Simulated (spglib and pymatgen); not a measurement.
# HfPOs structure problem

A powder of HfPOs is hexagonal.

Simulated powder pattern, Cu Kα, λ = 1.54184 Å (kinematic, ideal powder, no thermal factors, no anomalous dispersion; the 18 strongest lines at most, above 1 %, up to 2θ = 90°):

| 2θ (°) | I/Imax (%) |
|---|---|
| 27.95 | 19 |
| 28.39 | 26 |
| 36.68 | 100 |
| 40.26 | 57 |
| 43.29 | 57 |
| 47.59 | 23 |
| 49.45 | 8.6 |
| 49.72 | 8.8 |
| 56.09 | 6.3 |
| 60.35 | 8.6 |
| 65.59 | 24 |
| 66.27 | 33 |
| 72.74 | 7.3 |
| 79.62 | 19 |
| 80.26 | 7.7 |
| 81.32 | 11 |
| 83.56 | 7.2 |
| 86.99 | 5.9 |

Question: Assign Miller indices and find the cell.

Answer: Centring P, a = b = 6.385 Å, c = 3.822 Å, α = β = 90.00°, γ = 120.00°. Lines: 27.95° (1 1 -2 0), 28.39° (1 0 -1 1), 36.68° (1 1 -2 1), 40.26° (2 0 -2 1), 43.29° (2 1 -3 0), 47.59° (0002), 49.45° (3 0 -3 0), 49.72° (2 1 -3 1), 56.09° (1 1 -2 2), 60.35° (3 1 -4 0), 65.59° (3 1 -4 1), 66.27° (2 1 -3 2), 72.74° (4 0 -4 1), 79.62° (3 2 -5 1), 80.26° (3 1 -4 2), 81.32° (1 1 -2 3), 83.56° (2 0 -2 3), 86.99° (4 0 -4 2). The structure behind the pattern has space group P-62m (No. 189); the lines alone need not fix it.

Structure: Materials Project mp-1080463, relaxed with DFT. (spglib and pymatgen; tolerance 0.01 Å.)
